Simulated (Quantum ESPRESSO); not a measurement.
**Worked example: self-consistent single point of Au (Fm-3m, 1 atom in the cell) in Quantum ESPRESSO**

Method of the run: PBEsol, PseudoDojo standard norm-conserving (PBESOL) pseudopotentials (plane waves; Quantum ESPRESSO).

The input file:

```fortran
&control
   calculation = 'scf'
   prefix = 'pwscf'
   outdir = './tmp'
   pseudo_dir = './'
   tprnfor = .true.
   tstress = .true.
/
&system
   ibrav = 0
   nat = 1
   ntyp = 1
   ecutwfc = 80
   occupations = 'smearing'
   smearing = 'fermi-dirac'
   degauss = 0.0073499
/
&electrons
   conv_thr = 1.0d-10
   mixing_beta = 0.4
/
ATOMIC_SPECIES
Au   196.9666  Au.upf
CELL_PARAMETERS bohr
   0.0000000000     3.8434761704     3.8434761704
   3.8434761704     0.0000000000     3.8434761704
   3.8434761704     3.8434761704     0.0000000000
ATOMIC_POSITIONS angstrom
Au    0.0000000000    0.0000000000    0.0000000000
K_POINTS automatic
14 14 14  0 0 0
```

Log, with long lists cut:

```
     Message from routine setup:
     using ibrav=0 with symmetry is DISCOURAGED, use correct ibrav instead
     G-vector sticks info
     --------------------
     sticks:   dense  smooth     PW     G-vecs:    dense   smooth      PW
     Sum         649     649    199                10969    10969    1917

     bravais-lattice index     =            0
     lattice parameter (alat)  =       5.4355  a.u.
     unit-cell volume          =     113.5540 (a.u.)^3
     number of atoms/cell      =            1
     number of atomic types    =            1
     number of electrons       =        19.00
     number of Kohn-Sham states=           14
     kinetic-energy cutoff     =      80.0000  Ry
     charge density cutoff     =     320.0000  Ry
     scf convergence threshold =      1.0E-10
     mixing beta               =       0.4000
     number of iterations used =            8  plain     mixing
     Exchange-correlation= PBESOL
                           (   1   4  10   8   0   0   0)

     crystal axes: (cart. coord. in units of alat)
               a(1) = (   0.000000   0.707107   0.707107 )
               a(2) = (   0.707107   0.000000   0.707107 )
               a(3) = (   0.707107   0.707107   0.000000 )

     reciprocal axes: (cart. coord. in units 2 pi/alat)
               b(1) = ( -0.707107  0.707107  0.707107 )
               b(2) = (  0.707107 -0.707107  0.707107 )
               b(3) = (  0.707107  0.707107 -0.707107 )

     ./Au.upf
     Pseudo is Norm-conserving + core correction, Zval = 19.0
     Using radial grid of 1340 points,  7 beta functions with:

     atomic species   valence    mass     pseudopotential
     Au               19.00   196.96660     Au( 1.00)

     48 Sym. Ops., with inversion, found

   Cartesian axes

     site n.     atom                  positions (alat units)
         1        Au     tau(   1) = (   0.0000000   0.0000000   0.0000000  )

     number of k points=   104  Fermi-Dirac smearing, width (Ry)=  0.0073

     Number of k-points >= 100: set verbosity='high' to print them.

     Dense  grid:    10969 G-vectors     FFT dimensions: (  32,  32,  32)

     Initial potential from superposition of free atoms

     starting charge      18.9999, renormalised to      19.0000

     Self-consistent Calculation

     iteration #  1     ecut=    80.00 Ry     beta= 0.40
     Davidson diagonalization with overlap
     ethr =  1.00E-02,  avg # of iterations =  3.9

     Threshold (ethr) on eigenvalues was too large:
     Diagonalizing with lowered threshold

     Davidson diagonalization with overlap
     ethr =  3.65E-04,  avg # of iterations =  1.2

     total energy              =    -294.83332886 Ry
     estimated scf accuracy    <       0.06904003 Ry

     iteration #  2     ecut=    80.00 Ry     beta= 0.40
     Davidson diagonalization with overlap
     ethr =  3.63E-04,  avg # of iterations =  2.0

     total energy              =    -294.84459795 Ry
     estimated scf accuracy    <       0.00210656 Ry

     iteration #  3     ecut=    80.00 Ry     beta= 0.40
     Davidson diagonalization with overlap
     ethr =  1.11E-05,  avg # of iterations =  1.7

     total energy              =    -294.84445336 Ry
     estimated scf accuracy    <       0.00058055 Ry

   [... 3 blocks of this kind left out ...]

     iteration #  7     ecut=    80.00 Ry     beta= 0.40
     Davidson diagonalization with overlap
     ethr =  4.56E-11,  avg # of iterations =  2.0

     total energy              =    -294.84449642 Ry
     estimated scf accuracy    <          9.8E-10 Ry

     iteration #  8     ecut=    80.00 Ry     beta= 0.40
     Davidson diagonalization with overlap
     ethr =  5.18E-12,  avg # of iterations =  2.0

     End of self-consistent calculation

     Number of k-points >= 100: set verbosity='high' to print the bands.

     the Fermi energy is    20.8276 ev

!    total energy              =    -294.84449642 Ry
     estimated scf accuracy    <          6.5E-12 Ry
     smearing contrib. (-TS)   =      -0.00077385 Ry
     internal energy E=F+TS    =    -294.84372257 Ry

     The total energy is F=E-TS. E is the sum of the following terms:
     one-electron contribution =     -80.76426818 Ry
     hartree contribution      =      51.51068831 Ry
     xc contribution           =     -50.27266246 Ry
     ewald contribution        =    -215.31748024 Ry

     convergence has been achieved in   8 iterations

     Forces acting on atoms (cartesian axes, Ry/au):

     atom    1 type  1   force =     0.00000000    0.00000000    0.00000000

     Total force =     0.000000     Total SCF correction =     0.000000

          total   stress  (Ry/bohr**3)                   (kbar)     P=       16.23
   0.00011033  -0.00000000  -0.00000000           16.23       -0.00       -0.00
  -0.00000000   0.00011033   0.00000000           -0.00       16.23        0.00
  -0.00000000   0.00000000   0.00011033           -0.00        0.00       16.23

   JOB DONE.
```

The run converged in 8 iterations.

The starting cell has typed, rounded lattice constants, without a prior relaxation at this level. Its lattice was rescaled by up to half a per cent.

Cost on one core of a shared machine: roughly 30 s.
